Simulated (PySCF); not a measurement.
Gas-phase reaction: 6 SiHCl + 3 SiH4 = 3 SiH2Cl2 + 2 c-Si3H6

Computed with PySCF (xtb for GFN2) and rigid-rotor harmonic-oscillator thermochemistry at 1 bar. † marks an energy on the PBE0/def2-TZVP geometry and frequencies; other levels use their own. All species are closed-shell singlets. SiHCl, c-Si3H6: computed as isolated molecules; such fragments, hydroxides, amides, oligomers or adducts are transient or little studied in the gas.

PBE/def2-TZVP† gives ΔH°(298 K) = -887 kJ.

**Question.** What do GFN2-xTB, r2SCAN/def2-TZVP†, M06-2X/def2-TZVP† give?

**Answer.** GFN2-xTB: -406 kJ; r2SCAN/def2-TZVP†: -992 kJ; M06-2X/def2-TZVP†: -831 kJ. For scale, ΔH°(298 K) is -887 kJ at this level, -813 kJ at ωB97M-V/def2-TZVP†, and runs from -1046 to -406 kJ over the 20 levels computed.
